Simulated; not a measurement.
Input (B3LYP-D3(BJ)/def2-TZVP):

Input for the program:
```yaml
crystal:
  periodic: [false, false, false]
  atoms:
    - {symbol: O, position_ang: [0.09424672, 1.46524402, -0.21607213]}
    - {symbol: C, position_ang: [0.00079482, 0.06596625, 0.38505123]}
    - {symbol: H, position_ang: [0.93363230, 1.90066821, 0.04016458]}
    - {symbol: H, position_ang: [0.00463313, 0.18250644, 1.47291722]}
    - {symbol: C, position_ang: [-1.30531571, -0.50601400, -0.10637549]}
    - {symbol: C, position_ang: [1.22457984, -0.67131757, -0.09786653]}
    - {symbol: H, position_ang: [-1.31795227, -0.55915517, -1.19174416]}
    - {symbol: H, position_ang: [1.23639418, -0.72832406, -1.18306693]}
    - {symbol: H, position_ang: [-2.15629755, 0.07739414, 0.23739550]}
    - {symbol: H, position_ang: [2.14199790, -0.20191500, 0.24976756]}
    - {symbol: H, position_ang: [-1.42170753, -1.51414586, 0.28090423]}
    - {symbol: H, position_ang: [1.20755523, -1.68497761, 0.29193958]}
    - {symbol: H, position_ang: [-0.68461678, 2.00561583, 0.03106952]}
basis:
  gaussian:
    orbitals: def2-TZVP
hamiltonian:
  xc: b3lyp
  dispersion: d3bj
total_charge: 1
relax: {f_tol: 0.002, max_steps: 150}
```

Output:

```
Functional definition: B3LYP
integrals: 0.08 GiB planned
1087 factors; their error is unknown
mean field: 0.82 GiB planned
mean field evaluation 1: about -5280.9667 eV, gradient 9.5e1 eV
mean field evaluation 2: about -5268.6262 eV, gradient 1.2e2 eV
mean field evaluation 4: about -5299.4853 eV, gradient 7.6e0 eV
mean field evaluation 8: about -5299.5606 eV, gradient 5.9e-1 eV
mean field evaluation 16: about -5299.5611 eV, gradient 2.5e-5 eV
mean field -5299.56105152 eV, -194.7552764718 hartree, gradient 2.5e-5 eV, S^2 0.000000; 0 other end points of the search recorded, 0 dependent functions left out
the calculation of the forces begins
reference -5299.56129128 eV, -194.7552852829 hartree; 17, 17 occupied and 161, 161 virtual orbitals, 1087 factors
relax step   1: F+E_penalty+E_count = -5299.92620128 eV  Δ(F+E_penalty+E_count) = +0.000e0 eV  max|allowed force component| = 1.553e0 eV/Å  Δτ_max = 0.0000 Å  (26 SCF iters, accepted)
these checks for a lower state are left out or cut short: starts, cluster_reference, orbital_swaps, neighbouring_geometries, increment
integrals: 0.08 GiB planned
1087 factors; their error is unknown
mean field: 0.81 GiB planned
mean field -5299.60412833 eV, -194.7568595153 hartree, gradient 1.4e-5 eV, S^2 0.000000; 0 other end points of the search recorded, 0 dependent functions left out
the calculation of the forces begins
reference -5299.60436836 eV, -194.7568683365 hartree; 17, 17 occupied and 161, 161 virtual orbitals, 1087 factors
relax step   2: F+E_penalty+E_count = -5299.96741610 eV  Δ(F+E_penalty+E_count) = -4.121e-2 eV  max|allowed force component| = 7.658e-1 eV/Å  Δτ_max = 0.0318 Å  (30 SCF iters, accepted)
these checks for a lower state are left out or cut short: starts, cluster_reference, orbital_swaps, neighbouring_geometries, increment
integrals: 0.08 GiB planned
1087 factors; their error is unknown
mean field: 0.81 GiB planned
mean field -5299.63288270 eV, -194.7579162190 hartree, gradient 1.5e-5 eV, S^2 0.000000; 0 other end points of the search recorded, 0 dependent functions left out
the calculation of the forces begins
reference -5299.63312246 eV, -194.7579250300 hartree; 17, 17 occupied and 161, 161 virtual orbitals, 1087 factors
relax step   3: F+E_penalty+E_count = -5299.99297045 eV  Δ(F+E_penalty+E_count) = -2.555e-2 eV  max|allowed force component| = 3.244e-1 eV/Å  Δτ_max = 0.0617 Å  (30 SCF iters, accepted)
these checks for a lower state are left out or cut short: starts, cluster_reference, orbital_swaps, neighbouring_geometries, increment
integrals: 0.08 GiB planned
1087 factors; their error is unknown
mean field: 0.81 GiB planned
mean field evaluation 32: about -5299.6651 eV, gradient 3.1e-3 eV
mean field -5299.63595811 eV, -194.7580292384 hartree, gradient 1.5e-5 eV, S^2 0.000000; 0 other end points of the search recorded, 0 dependent functions left out
the calculation of the forces begins
reference -5299.63619753 eV, -194.7580380367 hartree; 17, 17 occupied and 161, 161 virtual orbitals, 1087 factors
relax step   4: F+E_penalty+E_count = -5299.99693980 eV  Δ(F+E_penalty+E_count) = -3.969e-3 eV  max|allowed force component| = 9.718e-2 eV/Å  Δτ_max = 0.0146 Å  (31 SCF iters, accepted)
these checks for a lower state are left out or cut short: starts, cluster_reference, orbital_swaps, neighbouring_geometries, increment
integrals: 0.08 GiB planned
1087 factors; their error is unknown
mean field: 0.81 GiB planned
mean field -5299.63629582 eV, -194.7580416488 hartree, gradient 1.5e-5 eV, S^2 0.000000; 0 other end points of the search recorded, 0 dependent functions left out
the calculation of the forces begins
reference -5299.63653514 eV, -194.7580504438 hartree; 17, 17 occupied and 161, 161 virtual orbitals, 1087 factors
relax step   5: F+E_penalty+E_count = -5299.99746166 eV  Δ(F+E_penalty+E_count) = -5.219e-4 eV  max|allowed force component| = 3.290e-2 eV/Å  Δτ_max = 0.0043 Å  (31 SCF iters, accepted)
these checks for a lower state are left out or cut short: starts, cluster_reference, orbital_swaps, neighbouring_geometries, increment
integrals: 0.08 GiB planned
1087 factors; their error is unknown
mean field: 0.81 GiB planned
mean field -5299.63637132 eV, -194.7580444236 hartree, gradient 1.5e-5 eV, S^2 0.000000; 0 other end points of the search recorded, 0 dependent functions left out
the calculation of the forces begins
reference -5299.63661058 eV, -194.7580532162 hartree; 17, 17 occupied and 161, 161 virtual orbitals, 1087 factors
relax step   6: F+E_penalty+E_count = -5299.99757775 eV  Δ(F+E_penalty+E_count) = -1.161e-4 eV  max|allowed force component| = 1.534e-2 eV/Å  Δτ_max = 0.0029 Å  (32 SCF iters, accepted)
these checks for a lower state are left out or cut short: starts, cluster_reference, orbital_swaps, neighbouring_geometries, increment
integrals: 0.08 GiB planned
1087 factors; their error is unknown
mean field: 0.81 GiB planned
mean field -5299.63642377 eV, -194.7580463508 hartree, gradient 1.5e-5 eV, S^2 0.000000; 0 other end points of the search recorded, 0 dependent functions left out
the calculation of the forces begins
reference -5299.63666301 eV, -194.7580551430 hartree; 17, 17 occupied and 161, 161 virtual orbitals, 1087 factors
relax step   7: F+E_penalty+E_count = -5299.99760114 eV  Δ(F+E_penalty+E_count) = -2.338e-5 eV  max|allowed force component| = 6.714e-3 eV/Å  Δτ_max = 0.0015 Å  (31 SCF iters, accepted)
these checks for a lower state are left out or cut short: starts, cluster_reference, orbital_swaps, neighbouring_geometries, increment
integrals: 0.08 GiB planned
1087 factors; their error is unknown
mean field: 0.81 GiB planned
mean field evaluation 64: about -5299.6364 eV, gradient 1.5e-5 eV
mean field -5299.63644479 eV, -194.7580471235 hartree, gradient 1.5e-5 eV, S^2 0.000000; 0 other end points of the search recorded, 0 dependent functions left out
the calculation of the forces begins
reference -5299.63668404 eV, -194.7580559158 hartree; 17, 17 occupied and 161, 161 virtual orbitals, 1087 factors
relax step   8: F+E_penalty+E_count = -5299.99760609 eV  Δ(F+E_penalty+E_count) = -4.948e-6 eV  max|allowed force component| = 3.177e-3 eV/Å  Δτ_max = 0.0007 Å  (31 SCF iters, accepted)
these checks for a lower state are left out or cut short: starts, cluster_reference, orbital_swaps, neighbouring_geometries, increment
integrals: 0.08 GiB planned
1087 factors; their error is unknown
mean field: 0.81 GiB planned
mean field -5299.63644274 eV, -194.7580470482 hartree, gradient 1.5e-5 eV, S^2 0.000000; 0 other end points of the search recorded, 0 dependent functions left out
the calculation of the forces begins
reference -5299.63668200 eV, -194.7580558408 hartree; 17, 17 occupied and 161, 161 virtual orbitals, 1087 factors
relax step   9: F+E_penalty+E_count = -5299.99760659 eV  Δ(F+E_penalty+E_count) = -5.040e-7 eV  max|allowed force component| = 4.805e-4 eV/Å  Δτ_max = 0.0005 Å  (31 SCF iters, accepted)
integrals: 0.08 GiB planned
1087 factors; their error is unknown
mean field: 0.81 GiB planned
mean field -5299.63644274 eV, -194.7580470482 hartree, gradient 1.5e-5 eV, S^2 0.000000; 1 other end points of the search recorded, 0 dependent functions left out
the calculation of the forces begins
reference -5299.63668200 eV, -194.7580558408 hartree; 17, 17 occupied and 161, 161 virtual orbitals, 1087 factors
Total energy: -5299.99784585 eV, -194.7713283673 hartree
Atom 0 at     0.096193     1.501706    -0.197107 Å, force     0.000080    -0.000219    -0.000154 eV/Å
Atom 1 at    -0.004039    -0.006258     0.392644 Å, force    -0.000066    -0.000298    -0.000036 eV/Å
Atom 2 at     0.923783     1.958643     0.039632 Å, force     0.000480     0.000346     0.000023 eV/Å
Atom 3 at     0.003987     0.172158     1.466324 Å, force     0.000004     0.000130    -0.000063 eV/Å
Atom 4 at    -1.317061    -0.514765    -0.114631 Å, force    -0.000133    -0.000357     0.000141 eV/Å
Atom 5 at     1.235225    -0.681127    -0.106069 Å, force     0.000010    -0.000199     0.000106 eV/Å
Atom 6 at    -1.327961    -0.585338    -1.201709 Å, force     0.000038     0.000085    -0.000025 eV/Å
Atom 7 at     1.244124    -0.753025    -1.193076 Å, force    -0.000068     0.000100    -0.000089 eV/Å
Atom 8 at    -2.159674     0.085583     0.231662 Å, force     0.000144     0.000037     0.000017 eV/Å
Atom 9 at     2.146310    -0.195076     0.246070 Å, force    -0.000108     0.000121     0.000081 eV/Å
Atom 10 at    -1.454319    -1.518796     0.293668 Å, force    -0.000186    -0.000014    -0.000058 eV/Å
Atom 11 at     1.238261    -1.694289     0.302735 Å, force     0.000183    -0.000095    -0.000016 eV/Å
Atom 12 at    -0.666883     2.062130     0.033942 Å, force    -0.000379     0.000364     0.000072 eV/Å
Dipole moment:     0.041694     0.653380     0.242922 e Å
```

It need not be the lowest isomer of its formula.
